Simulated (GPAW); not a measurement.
# 1T-HfSTe monolayer in an electric field, part 2 of 2

Aim: the dipole that a field along the normal induces in 1T-HfSTe monolayer.

GPAW 26.7.0; GPAW, PAW setups; layer in a repeated cell with vacuum, relaxation of atoms and in-plane cell (the session's first sound run).

So far. Step 8 (In a field): The dipole is now 0.0295 e Å, against -0.0079 in the run without a field.

## Step 9: In a field (continued)

The electrostatic potential energy of an electron (without an applied field's), less the Fermi level, planar mean by z:

z (Å), electrostatic potential energy of an electron (without an applied field's), less the Fermi level, planar mean (eV) and a bar from the least value:
```
      0.0        4.7 #############################
      0.5        5.2 ##############################
      1.0        5.2 ##############################
      1.5        5.2 ##############################
      2.0        5.2 ##############################
      2.5        5.2 ##############################
      3.0        5.2 ##############################
      3.5        5.2 ##############################
      4.0        5.2 ##############################
      4.5        5.2 ##############################
      5.0        5.2 ##############################
      5.5        5.2 ##############################
      6.0        5.2 ##############################
      6.5        5.1 ##############################
      7.0        5.0 ##############################
      7.5        4.3 #############################
      8.0        1.8 #########################
      8.5       -6.8 ##############
      9.0      -16.9 
      9.5       -8.3 ############
     10.0       -3.7 ##################
     10.5      -10.7 ########
     11.0      -16.2 #
     11.5       -9.4 ##########
     12.0      -12.6 ######
     12.5       -8.0 ############
     13.0        1.2 #########################
     13.5        3.6 ############################
     14.0        4.1 #############################
     14.5        4.2 #############################
     15.0        4.2 #############################
     15.5        4.2 #############################
     16.0        4.2 #############################
     16.5        4.2 #############################
     17.0        4.2 #############################
     17.5        4.2 #############################
     18.0        4.2 #############################
     18.5        4.2 #############################
     19.0        4.2 #############################
     19.5        4.2 #############################
     20.0        4.2 #############################
     20.5        4.2 #############################
     21.0        4.4 #############################
```

The dipole is now 0.0666 e Å, against -0.0079 in the run without a field.

## Step 10: Field on

Input file run.py:

```python
import json
import numpy as np
from ase import Atoms
from gpaw import GPAW, PW
from gpaw.external import ConstantElectricField

slab = Atoms(
    ['Te', 'Hf', 'S'],
    positions=[
        [1.90029, 1.09713, 9.00000],
        [-0.00000, -0.00000, 10.90395],
        [-0.00000, 2.19427, 12.20298]],
    cell=[[3.80058, 0.0, 0.0], [-1.90029, 3.2914, 0.0], [0.0, 0.0, 21.203]],
    pbc=[True, True, False])

slab.calc = GPAW(mode=PW(400), xc='PBE', kpts={'size': (9, 9, 1), 'gamma': True},
                 occupations={'name': 'fermi-dirac', 'width': 0.05}, nbands='160%',
                 convergence={'density': 1e-05}, maxiter=200,
                 poissonsolver={'dipolelayer': 'xy'},
                 external=ConstantElectricField(0.3, [0, 0, 1]),
                 symmetry={'tolerance': 1e-3}, txt='slab.txt')
result = {}
energy = slab.get_potential_energy()
fermi = slab.calc.get_fermi_level()
v = slab.calc.get_electrostatic_potential().mean((0, 1)) - fermi
n = slab.calc.get_pseudo_density().mean((0, 1))
L = slab.cell[2, 2]
z = np.arange(len(v)) * L / len(v)
low, high = slab.positions[:, 2].min(), slab.positions[:, 2].max()
below, above = np.interp([low - 6.8, high + 6.8], z, v)
slopes = [np.interp(x, z, np.gradient(v, z)) for x in (low - 6.8, high + 6.8)]
eps = np.array([[slab.calc.get_eigenvalues(k, s) for k in range(len(slab.calc.get_ibz_k_points()))]
                for s in range(slab.calc.get_number_of_spins())]) - fermi
top, bottom = eps[eps < 0].max(), eps[eps > 0].min()
dipole = slab.get_dipole_moment()[2]
print(f'energy {energy:.4f} eV, Fermi level {fermi:.4f} eV, dipole {dipole:.5f} e A')
print(f'potential 6.8 A off the faces, from the Fermi level: lower {below:.4f} eV, upper {above:.4f} eV')
print(f'slope of the potential there: lower {slopes[0]:.5f}, upper {slopes[1]:.5f} eV/A')
print(f'nearest levels on the mesh: {top:.4f} and {bottom:.4f} eV')
print('magnetic moment', round(slab.get_magnetic_moment(), 3))
result.update(energy=energy, fermi=fermi, dipole=dipole, below=below, above=above, slopes=slopes, edges=[top, bottom],
              z=z.tolist(), v=v.tolist(), n=n.tolist(), positions=slab.positions.tolist(),
              forces=slab.get_forces(apply_constraint=False).tolist(), moments=slab.get_magnetic_moments().tolist())
json.dump(result, open('result.json', 'w'))
```

Run with:

```
> OMP_NUM_THREADS=1 OPENBLAS_NUM_THREADS=1 python run.py
```

Run time: 1.8 min. Hardware: 1 thread of Arm Neoverse V1, shared host; peak memory 0.31 GiB.

The dipole is now 0.104 e Å, against -0.0079 in the run without a field.

## Step 11: The series

The members are put on one axis.

This step: induced dipole against applied field (GPAW 26.7.0).

The dipole along the normal by field:

| field (V/Å) | dipole along the normal (e·Å) |
| --- | --- |
| -0.200 | -0.0814 |
| -0.100 | -0.0445 |
| -0.050 | -0.0260 |
| 0.000 | -0.00788 |
| 0.050 | 0.0110 |
| 0.100 | 0.0295 |
| 0.200 | 0.0666 |
| 0.300 | 0.104 |

## Step 12: What came out

* work function, upper and lower face: 4.738 and 4.630 eV
* dipole along the normal: -0.00788 e Å
* induced dipole per field: 0.370 e Å per V/Å
* out-of-plane polarisability per area, α/(ε0 A): 5.35 Å

**Reading.** The field induces 0.370 e Å per V/Å, a polarisable thickness α/(ε0 A) of 5.35 Å beside 3.20 Å between the outermost nuclei. A perfect conductor would give the distance between its two image planes; a dielectric of thickness t gives t(1 - 1/ε). The two faces differ by 0.11 eV, the step that the slab's dipole makes (e p/(ε0 A) gives 0.11 eV), so the dipole layer is needed. The induced dipole is linear in the field over this range. The relaxation of atoms and cell ran in a fully periodic cell without the dipole layer, so the atoms of this polar layer felt a small spurious field. A level lies at the Fermi level, so the layer came out without a gap at this level of theory, however far the next level lies. The layer's cell and atoms come from the relaxation; spin-orbit coupling and temperature are left out.

[Logs are printed without paths, hosts, clocks, repeated set-up lines and the standing remarks that a program may print on its own settings, such as how far it seeks lower states.]

[Hosts, paths, dates, database ids (printed as entryN), source tags and the programs' standing remarks are cut or masked in the printed files.]
